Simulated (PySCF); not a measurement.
Gas-phase reaction: ZrO2 + 3 Cl = ZrOCl2 + ClO

Method: PySCF energies (xtb for GFN2) plus ideal-gas RRHO corrections (1 bar). S°(298 K) at PBE0/def2-TZVP differs from the NASA 1993 table for ZrO2 (-6 J/mol/K); whether the harmonic model or the table's entry is off was not settled. † marks an energy on the PBE0/def2-TZVP geometry and frequencies; other levels use their own. Open shells (unrestricted): Cl (multiplicity 2, electronic degeneracy 6), ClO (multiplicity 2, electronic degeneracy 4); the rest are closed-shell singlets. GFN2 has no spin-polarisation term. Spin-orbit splitting is ignored; it lowers the true energy and changes the entropy of Cl, ClO. B3LYP is the form with VWN-RPA correlation. Zr: scalar-relativistic def2 core potential, no spin-orbit coupling. ZrOCl2: computed as isolated molecules; such fragments, hydroxides, amides, oligomers or adducts are transient or little studied in the gas. The harmonic model lacks anharmonicity and excited electronic states, which grow with temperature; levels with a mode under 35 cm⁻¹ are left out. Soft modes under 120 cm⁻¹ make the harmonic entropy rough for ZrOCl2.

```
level               ΔE electronic, kJ  ΔH°(298 K), kJ  ΔS°(298 K), J/K  ΔG°(800 K), kJ
------------------  -----------------  --------------  ---------------  --------------
B3LYP/def2-TZVP†                 -587            -586             -205            -421
GFN2-xTB                         -748            -745             -213            -573
M06-2X/def2-TZVP†                -622            -620             -205            -455
PBE/def2-SVP                     -616            -615             -205            -450
PBE0/def2-QZVP†                  -624            -623             -205            -458
PBE0/def2-TZVP                   -622            -621             -205            -456
r2SCAN/def2-TZVP†                -628            -627             -205            -462
LDA/def2-TZVP†                   -729            -728             -205            -563
ωB97M-V/def2-TZVP†               -632            -631             -205            -466
ωB97X-V/def2-TZVP†               -630            -628             -205            -463
```
ΔH° is lowest at GFN2-xTB and highest at B3LYP/def2-TZVP†. No reference value is set beside these.
